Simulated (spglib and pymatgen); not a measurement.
## La5SbPb3 structure problem

An unreduced description of a crystal follows.

```yaml
crystal:
  lattice:
    - [4.96164, 8.59381, 0.00000]
    - [-9.92328, 0.00000, 0.00000]
    - [4.96164, 8.59381, 7.19640]
  atoms:
    - { symbol: La, position: [0.18835, 0.91245, 0.28794] }
    - { symbol: La, position: [0.92783, 0.17297, 0.28794] }
    - { symbol: La, position: [0.16731, 0.91245, 0.78794] }
    - { symbol: La, position: [0.42783, 0.65193, 0.78794] }
    - { symbol: La, position: [0.34450, 0.24578, 0.53794] }
    - { symbol: La, position: [0.84450, 0.24578, 0.03794] }
    - { symbol: La, position: [0.66731, 0.65193, 0.28794] }
    - { symbol: La, position: [0.68835, 0.17297, 0.78794] }
    - { symbol: La, position: [0.51116, 0.57912, 0.03794] }
    - { symbol: La, position: [0.01116, 0.57912, 0.53794] }
    - { symbol: Pb, position: [0.42783, 0.30282, 0.78794] }
    - { symbol: Pb, position: [0.53746, 0.91245, 0.28794] }
    - { symbol: Pb, position: [0.31820, 0.30282, 0.28794] }
    - { symbol: Pb, position: [0.03746, 0.52208, 0.78794] }
    - { symbol: Pb, position: [0.81820, 0.91245, 0.78794] }
    - { symbol: Pb, position: [0.92783, 0.52208, 0.28794] }
    - { symbol: Sb, position: [0.17783, 0.91245, 0.03794] }
    - { symbol: Sb, position: [0.67783, 0.91245, 0.53794] }
```

Question: Reduce this cell to its standard setting and name the space group.

Answer: Hexagonal, point group 6/mmm, Pearson symbol hP18; the primitive cell holds 18 atoms. Sites, in one of the equivalent choices of origin:

Space group P6₃/mcm (No. 193); a = 9.923 Å, b = 9.923 Å, c = 7.196 Å, α = 90.00°, β = 90.00°, γ = 120.00°

```csv
atom,site,symmetry,x,y,z
La,6g,m2m,0.2605,0.2605,0.7500
La,4d,3.2,0.3333,0.6667,0.0000
Sb,2b,-3.m,0.0000,0.0000,0.0000
Pb,6g,m2m,0.3904,0.3904,0.2500
```

Structure: Materials Project mp-1211529, relaxed with DFT. (spglib and pymatgen; tolerance 0.01 Å.)
